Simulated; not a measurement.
# How many bands does the GW gap of Te2Pt (1T monolayer) need?

Wanted: a G0W0 gap for Te2Pt (1T monolayer) that is converged in bands and cutoff, or an estimate of the limit.

Calculated with an electronic-structure code; G0W0 on PBEsol, plane waves, PAW; PAW set soft_1.

### 1. Starting point

The cell holds 3 atoms: 1 Pt and 2 Te. Cell: a = 3.930 Å, b = 3.930 Å, c = 28.800 Å, α = 90.0°, β = 90.0°, γ = 120.0°. Vacuum lies along c.

The structure was relaxed with PBEsol-D3(BJ). The runs that relaxed it are not among those shown. Spin-orbit coupling is left out unless a step names it. The Coulomb interaction is cut off across the vacuum.

### 2. 229 empty bands, screening to 41 eV

Now the one-shot GW correction: screening in the RPA, then the self-energy of the levels asked for. This step takes PAW set soft_1 files.

input.yaml reads:

```yaml
crystal:
  lattice:
    - [3.9298297048, 0.0, 0.0]
    - [-1.9649148524, 3.4033323569, 0.0]
    - [0.0, 0.0, 28.8]
  atoms:
    - { symbol: Pt, position: [0.0, 0.0, 0.5] }
    - { symbol: Te, position: [0.3333333333, 0.6666666667, 0.5483629681] }
    - { symbol: Te, position: [0.6666666667, 0.3333333333, 0.4516370319] }
  periodic: [true, true, false]
kpoints:
  mp_grid: { grid: [6, 6, 1] }
hamiltonian:
  xc: pbesol
  pseudopotentials: { kind: paw, paw: { folder: soft_1 }, xc_functional: pbe }
scf:
  occupations: { method: fixed }
gw:
  n_empty_bands: 229
  ecut_chi: 41
  qp_bands: [v2, c2]
  qp_kpoints: band_edges
  screening: { model: contour_deformation }
```

Run with:

```bash
$ dft run input.yaml --threads 8 --pin off --max-ram 17510MiB --backend cpu --events-out ev --progress --plain --runs-dir out
```

Numbers of over 12 decimals in the logs are rounded to 6 here.

Log:

```text
Engine: dft, aarch64-unknown-linux-gnu
Pseudopotentials: kind: paw
Pseudopotential: Pt, paw, valence charge 18, recommended cutoff 420 eV (normal), soft_1/Pt.paw
Pseudopotential: Te, paw, valence charge 16, recommended cutoff 420 eV (normal), soft_1/Te.paw
Functional definition: PBEsol
  exchange = pbesol_x
  correlation = pbesol_c
Crystal: 3 atoms, lattice volume = 385.186 Å³
Basis set: ecut = 420 eV, 7609 PW (Γ)
Bands: 30, of which v1, the nominal top of the filled ones, is band 25 counted from 1 (24 counted from 0)
Symmetry: 12 space group operations
Space group: P-3m1 (ITA 164), of the structure as read, at distance tolerance 7.3e-5 Å
k-points: 7 of 36
Non-local potential: Pt, projectors of the file, l = 0: 3, l = 1: 2, l = 2: 2, l = 3: 1
Non-local potential: Te, projectors of the file, l = 0: 2, l = 1: 2, l = 2: 2, l = 3: 1
PAW form: soft (Blöchl's): semilocal exchange-correlation on the pseudo side does not see the compensation charge
PAW frozen core: Pt, regenerated for the run's functional, and the local potential with it (the file was generated under x = pbe(κ = 0.804, μ = 0.219515), c = pbe(β = 0.066725))
PAW frozen core: Te, regenerated for the run's functional, and the local potential with it (the file was generated under x = pbe(κ = 0.804, μ = 0.219515), c = pbe(β = 0.066725))
PAW one-centre angular grid: Pt, 590 points (default); XC on 64 Gauss nodes
PAW one-centre angular grid: Te, 590 points (default); XC on 64 Gauss nodes
Initial density: superposition of atomic densities (neutral atoms: chi_scale 0, normalization atom)
Initial wavefunctions: pseudopotential atomic-orbital guess
Functional: x = pbesol(κ = 0.804, μ = 0.123457), c = pbesol(β = 0.046)
SCF iter   1: F=—  HF=-26190.065779 eV  |F-HF|=—  |Δ(HF+E_count)|=         —  Δρ=2.66e-2  dr2=2.52e0  ethr=3.10e-3  ⟨swp⟩=6.9  Hψ=1012  notcnv=0  defer=19
preconditioner: auto → Resta (q_TF=auto, 1.941 Å⁻¹)  ε∞=2.1  [insulator: Δε(μ)=1.273 eV  Ē_g=8.588 eV  n_scr=46 (ndim 8)  ℏωp=8.9 eV  f_vac=0.760  ε∞_Penn≈2.1  vacuum switching on, ρ_ref=5.3e-3 e/Å³]
SCF iter   2: F=—  HF=-26189.825590 eV  |F-HF|=—  |Δ(HF+E_count)|=   2.40e-1  Δρ=1.39e-2  dr2=1.64e0  ethr=3.10e-3  ⟨swp⟩=4.1  Hψ=546  notcnv=0  defer=21
SCF iter   3: F=—  HF=-26189.532468 eV  |F-HF|=—  |Δ(HF+E_count)|=   2.93e-1  Δρ=6.95e-3  dr2=9.34e-2  ethr=3.10e-3  ⟨swp⟩=3.1  Hψ=368  notcnv=0  defer=20
SCF iter   4: F=—  HF=-26189.513278 eV  |F-HF|=—  |Δ(HF+E_count)|=   1.92e-2  Δρ=1.25e-3  dr2=3.79e-3  ethr=1.87e-4  ⟨swp⟩=3.3  Hψ=377  notcnv=0  defer=21
SCF iter   5: F=—  HF=-26189.513278 eV  |F-HF|=—  |Δ(HF+E_count)|=   6.27e-7  Δρ=2.56e-4  dr2=1.66e-4  ethr=7.58e-6  ⟨swp⟩=4.0  Hψ=502  notcnv=0  defer=21
SCF iter   6: F=—  HF=-26189.513331 eV  |F-HF|=—  |Δ(HF+E_count)|=   5.29e-5  Δρ=5.38e-5  dr2=1.51e-5  ethr=3.33e-7  ⟨swp⟩=3.9  Hψ=549  notcnv=0  defer=21
SCF iter   7: F=—  HF=-26189.513332 eV  |F-HF|=—  |Δ(HF+E_count)|=   1.59e-6  Δρ=1.26e-5  dr2=7.04e-7  ethr=3.03e-8  ⟨swp⟩=3.3  Hψ=451  notcnv=0  defer=21
SCF iter   8: F=-26189.513333 eV  HF=-26189.513333 eV  |F-HF|=2.04e-9  |Δ(HF+E_count)|=   1.04e-6  Δρ=3.04e-6  dr2=3.46e-8  ethr=2.00e-10  ⟨swp⟩=21.4  Hψ=1454  notcnv=0
SCF 1 converged in 8 iterations: F = -26189.513333 eV  dr2 = 3.46e-8
  greatest PAW one-centre occupation: 1.000 electrons in one spin orbital (limit 2), on the Pt atom at site 0 (counted from 0), in its partial waves of l = 0
NSCF: frozen V_eff on 7 k-points
G₀W₀ screening: q 1/7
[... further progress lines ...]
SCF converged after 8 iterations
Free energy (F): -26189.513333 eV
Harris-Foulkes:  -26189.513333 eV  (|F-HF|=2.04e-9)
Internal energy: -26189.513333 eV  (E = F + TS)
E sigma→0 (E₀):  -26189.513333 eV
Fermi energy:    -4.685576 eV
--- Per-component energies (eV) ---
  E_band       = -1599.697262
  E_kinetic    = 943.785388
  E_local      = -103123.514262  (includes V_loc(G=0)·N_el)
  E_nonlocal   = 343.057180
  E_hartree    = 50913.051858
  E_xc         = -474.812583
  E_vxc        = -475.674414  (∫ρ·V_xc dr)
  E_paw        = -18533.506005  (= ΣΔE_a)
  E_vpaw       = -1113.467590  (= ΣTr[D̂ρ^β])
  E_aug_tail   = 0.001266  (compensation charges beyond the density's cutoff)
  E_ewald      = 43741.387170
  E_core_change = 1.036654  (= ΣΔE_core)
  E_smearing   = -0.000000  (= −TS)
  E_closure    = 0.000000  (closes the sum)
  Σ components = -26189.513333   (vs F -26189.513333, Δ=0.00e0)
--- Band table (eV; the first three rows and the last of 7) ---
  k-point 0: bands = [... 21 lower, -6.8088, -5.5428, -4.6856, -4.6856, -2.2400, -2.2400, -0.8389 (-0.8399°), -0.7196, ... 1 higher]
  k-point 1: bands = [... 21 lower, -7.3014, -5.5246, -5.1350, -4.9986, -3.7462, -2.5883, -0.2394, -0.1245, ... 1 higher]
  k-point 2: bands = [... 21 lower, -7.7488, -6.8125, -6.0337, -5.8301, -3.5047, -2.6527, -1.3511, 0.5205, ... 1 higher]
  k-point 6: bands = [... 21 lower, -8.0418, -7.4836, -6.4958, -6.4958, -3.7171, -3.7171, -0.3515, 1.8438, ... 1 higher]
  ° read free of the cell's end (the report's vacuum.weakly_bound_levels)
--- G₀W₀: contour deformation, 7 samples at zero and on the imaginary axis and 1 off it, 36 q-points, 229 empty bands' worth ---
  eigenvalues of the whole cell's RPA ε∞ on this k-mesh (on a slab, of 1 + 4πα/V) = 1.1836, 6.7878, 6.7878; static W/v taken at q = 0 is 0.359255
  bands read: the sum over 254 bands ends inside a degenerate multiplet in 1 slot, whose members it reads at an even weight; the widest, k=6: bands 254 to 255 (counted from 1) at 1/2 each
  gw.qp_kpoints: band_edges: 6 of 7 stored k-points solved, in 1 pass; an edge of the gap read off the rows below is read off those points alone
    valence top: of the k-points left out ik 3 came nearest to being solved in a further pass, in band 25 (counted from 1, as in the quasiparticle table): it holds the edge there only if its correction is more favourable than any solved in that band by at least 1.871 eV; those differ by 0.165 eV
    conduction bottom: of the k-points left out ik 3 came nearest to being solved in a further pass, in band 26 (counted from 1, as in the quasiparticle table): it holds the edge there only if its correction is more favourable than any solved in that band by at least 0.748 eV; those differ by 0.138 eV
    ik  band        ε_KS         Σx   Σc(E_QP)       V_xc       Z   E_QP_lin       E_QP  E_QP is
     0    24     -4.6856   -16.2269     0.9828   -15.4257  0.7076    -4.5054    -4.5040  root
     0    25     -4.6856   -16.2269     0.9828   -15.4257  0.7076    -4.5054    -4.5040  root
     0    26     -2.2400   -15.8971    -2.7599   -19.4128  0.6699    -1.4634    -1.4842  root
     0    27     -2.2400   -15.8971    -2.7599   -19.4128  0.6699    -1.4634    -1.4842  root
     1    24     -5.1350   -14.6185     1.1746   -13.4312  0.6966    -5.1477    -5.1477  root
     1    25     -4.9986   -17.7929     1.4469   -16.4974  0.7052    -4.8484    -4.8472  root
     1    26     -3.7462   -14.9323    -2.3061   -17.9099  0.7082    -3.0401    -3.0747  root
     1    27     -2.5883   -14.8384    -2.8643   -18.4271  0.6723    -1.8345    -1.8639  root
     2    24     -6.0337   -18.8862     2.1013   -16.8696  0.6934    -5.9493    -5.9491  root
     2    25     -5.8301   -17.5650     1.8282   -15.7539  0.6776    -5.8131    -5.8131  root
     2    26     -3.5047   -14.6786    -2.4248   -17.7421  0.6997    -2.8309    -2.8660  root
     2    27     -2.6527   -14.7718    -2.9473   -18.4325  0.6657    -1.9141    -1.9393  root
     4    24     -6.1715   -20.2479     2.2781   -18.0510  0.6872    -6.0908    -6.0903  root
     4    25     -5.1381   -16.8515     1.5005   -15.3961  0.6985    -5.0930    -5.0928  root
     4    26     -3.7725   -13.5968    -2.5306   -16.7488  0.7045    -3.1221    -3.1512  root
     4    27     -3.3509   -14.5843    -2.6212   -17.8906  0.6972    -2.6254    -2.6658  root
     5    24     -6.7076   -19.8481     2.7162   -17.1466  0.6624    -6.6928    -6.6928  root
     5    25     -5.9938   -19.7641     2.3405   -17.4639  0.6816    -5.9530    -5.9534  root
     5    26     -3.7543   -14.0710    -2.4786   -17.1679  0.7020    -3.1070    -3.1360  root
     5    27     -3.0662   -14.6814    -2.9526   -18.3162  0.6765    -2.3457    -2.3839  root
     6    24     -6.4958   -23.5546     3.3085   -20.2974  0.6669    -6.4447    -6.4445  root
     6    25     -6.4958   -23.5546     3.3085   -20.2974  0.6669    -6.4447    -6.4445  root
     6    26     -3.7171   -14.0040    -2.6369   -17.2751  0.6989    -3.0508    -3.0828  root
     6    27     -3.7171   -14.0040    -2.6369   -17.2751  0.6989    -3.0508    -3.0828  root
```

The job ended after 26 s (8 threads of Arm Neoverse V2, shared host; peak memory 2.3 GiB; 3.2 min of CPU time).

This step gave:

```yaml
bands_summed: 254
plane_waves_in_the_screening_matrix: 223
q_points_in_the_mesh: 36
g0w0_gap_on_the_mesh: 1.353 eV
k_of_the_valence_top: 0, 0, 0
k_of_the_conduction_bottom: 0.1667, 0.1667, 0
starting_gap_on_the_mesh: 0.9130 eV
z_at_the_valence_top: 0.7076
z_at_the_conduction_bottom: 0.7045
least_direct_g0w0_gap_on_the_computed_points: 1.773 eV
```

The gap on the mesh goes from 0.91 eV to 1.35 eV, a correction of +0.44 eV. Between the two edge states, bare exchange in place of the xc potential would open the gap by 3.95 eV, and correlation takes back 3.51 eV.

### 3. 568 empty bands, screening to 75 eV

Another rung: the empty bands reach about as high as the screening cutoff, so the two stay in balance.

Edit input.yaml of step 2 so:

```diff
@@ -17,5 +17,6 @@
   occupations: { method: fixed }
+  convergence: { dr2_threshold: 1.0e-10 }
 gw:
-  n_empty_bands: 229
-  ecut_chi: 41
+  n_empty_bands: 568
+  ecut_chi: 75.0
   qp_bands: [v2, c2]
```

Log:

```text
[...]
Crystal: 3 atoms, lattice volume = 385.186 Å³
Basis set: ecut = 420 eV, 7609 PW (Γ)
Bands: 30, of which v1, the nominal top of the filled ones, is band 25 counted from 1 (24 counted from 0)
Symmetry: 12 space group operations
[...]
k-points: 7 of 36
[...]
SCF iter   1: F=—  HF=-26190.065779 eV  |F-HF|=—  |Δ(HF+E_count)|=         —  Δρ=2.66e-2  dr2=2.52e0  ethr=3.10e-3  ⟨swp⟩=6.9  Hψ=1012  notcnv=0  defer=19
[...]
SCF iter  10: F=-26189.513333 eV  HF=-26189.513333 eV  |F-HF|=6.55e-11  |Δ(HF+E_count)|=  8.95e-10  Δρ=1.10e-7  dr2=3.50e-11  ethr=1.00e-12  ⟨swp⟩=21.7  Hψ=1500  notcnv=0
SCF 1 converged in 10 iterations: F = -26189.513333 eV  dr2 = 3.50e-11
[...]
NSCF: frozen V_eff on 7 k-points
G₀W₀ screening: q 1/7
[... further progress lines ...]
SCF converged after 10 iterations
Free energy (F): -26189.513333 eV
[...]
Internal energy: -26189.513333 eV  (E = F + TS)
E sigma→0 (E₀):  -26189.513333 eV
Fermi energy:    -4.685559 eV
[...]
--- Band table (eV; the first three rows and the last of 7) ---
  k-point 0: bands = [... 21 lower, -6.8088, -5.5427, -4.6856, -4.6856, -2.2400, -2.2400, -0.8389 (-0.8399°), -0.7196, ... 1 higher]
  k-point 1: bands = [... 21 lower, -7.3014, -5.5246, -5.1350, -4.9986, -3.7462, -2.5883, -0.2394, -0.1245, ... 1 higher]
  k-point 2: bands = [... 21 lower, -7.7488, -6.8126, -6.0338, -5.8301, -3.5047, -2.6527, -1.3511, 0.5205, ... 1 higher]
  k-point 6: bands = [... 21 lower, -8.0419, -7.4835, -6.4958, -6.4958, -3.7171, -3.7171, -0.3515, 1.8438, ... 1 higher]
  ° read free of the cell's end (the report's vacuum.weakly_bound_levels)
[...]
0    24     -4.6856   -16.2269     0.6248   -15.4257  0.7026    -4.8635    -4.8620  root
     0    25     -4.6856   -16.2269     0.6248   -15.4257  0.7026    -4.8635    -4.8620  root
     0    26     -2.2400   -15.8971    -3.0647   -19.4128  0.6638    -1.7838    -1.7889  root
     0    27     -2.2400   -15.8971    -3.0647   -19.4128  0.6638    -1.7838    -1.7889  root
     1    24     -5.1350   -14.6184     0.8982   -13.4312  0.6924    -5.4292    -5.4240  root
     1    25     -4.9986   -17.7929     1.1091   -16.4974  0.7006    -5.1869    -5.1850  root
     1    26     -3.7462   -14.9323    -2.5540   -17.9099  0.7043    -3.3115    -3.3226  root
     1    27     -2.5883   -14.8384    -3.1568   -18.4271  0.6659    -2.1463    -2.1565  root
[...]
6    24     -6.4958   -23.5545     3.0625   -20.2973  0.6624    -6.6927    -6.6904  root
     6    25     -6.4958   -23.5545     3.0625   -20.2973  0.6624    -6.6927    -6.6904  root
     6    26     -3.7171   -14.0040    -2.8734   -17.2751  0.6949    -3.3090    -3.3193  root
     6    27     -3.7171   -14.0040    -2.8734   -17.2751  0.6949    -3.3090    -3.3193  root
```

Wall time 2.1 min (8 threads); peak memory 6.3 GiB; 16 min of CPU time.

Numbers from this step:

```yaml
bands_summed: 593
plane_waves_in_the_screening_matrix: 575
q_points_in_the_mesh: 36
g0w0_gap_on_the_mesh: 1.479 eV
k_of_the_valence_top: 0, 0, 0
k_of_the_conduction_bottom: 0.1667, 0.1667, 0
starting_gap_on_the_mesh: 0.9130 eV
z_at_the_valence_top: 0.7026
z_at_the_conduction_bottom: 0.7007
least_direct_g0w0_gap_on_the_computed_points: 1.862 eV
```

Against the run with 6×6×1 mesh, 229 empty bands, screening to 41 eV, PAW set soft_1 files, the gap moves by +0.13 eV.

### 4. The runs together

Times are wall times on 8 threads of Arm Neoverse V2, shared host, good to a factor of about two.

```
 mesh           files            frequency  bands summed  cutoff (eV)  start (eV)  G0W0 (eV)     time  host memory (GiB)
6×6×1  PAW set soft_1  contour deformation           254           41       0.913      1.353     26 s                2.3
6×6×1  PAW set soft_1  contour deformation           593           75       0.913      1.479  2.1 min                6.3
```

The parts of the quasiparticle energy at the two band edges (eV; QP = start + Σx + Σc − Vxc):

```
      run               edge  start      Σx     Σc     Vxc     Z     QP
254 bands        valence top  -4.69  -16.23   0.98  -15.43  0.71  -4.50
254 bands  conduction bottom  -3.77  -13.60  -2.53  -16.75  0.70  -3.15
593 bands        valence top  -4.69  -16.23   0.62  -15.43  0.70  -4.86
593 bands  conduction bottom  -3.77  -13.60  -2.76  -16.75  0.70  -3.38
```

### 5. What came out

```
254 bands, 41 eV                    : 1.353 eV
593 bands, 75 eV                    : 1.479 eV
estimated limit in bands and cutoff : 1.57 eV
mesh and start                      : 6×6×1, PBEsol
```

A line in one over the bands through the two rungs gives 1.57 eV, +0.09 eV from the top rung; with two points alone it is an unchecked estimate. The rungs stand 0.22 eV (254 bands) and 0.09 eV (593 bands) from it. From 254 to 593 bands the gap moves by +0.13 eV while the time grows 4.8-fold. Σc changes by −0.36 eV at the valence top and −0.23 eV at the conduction bottom, so the levels themselves move more than the gap between them. The 6×6×1 mesh misses a band edge: over a band path and the mesh of a run apart the PBEsol gap is 0.61 eV, so the G0W0 gap over the zone may lie about 0.30 eV below its value on the mesh. The mesh in the plane is coarse for a sheet; gap and any exciton binding can still move on denser ones. The runs have no spin polarisation. For a closed low-spin shell that is the natural state; where a d or f shell is open it is a constraint, and the gap is then not the crystal's own. With d states at the gap, one-shot GW leans hard on its start. The many-body steps are scalar-relativistic: spin-orbit coupling is not in them.

[Paths, hosts, dates, memory and timing lines, banners, echoed tables and standing remarks are left out of the program output.]

[Logs are printed without paths, hosts, clocks, repeated set-up lines and the standing remarks that a program may print on its own settings, such as how far it seeks lower states.]

[Runs of the session that timed out or met a known fault of the program may be left out.]

[Cells called generated may have been cut or substituted from an entry of the Crystallography Open Database or the Materials Project.]

[Hosts, paths, dates, database ids (printed as entryN), source tags and the programs' standing remarks are cut or masked in the printed files.]
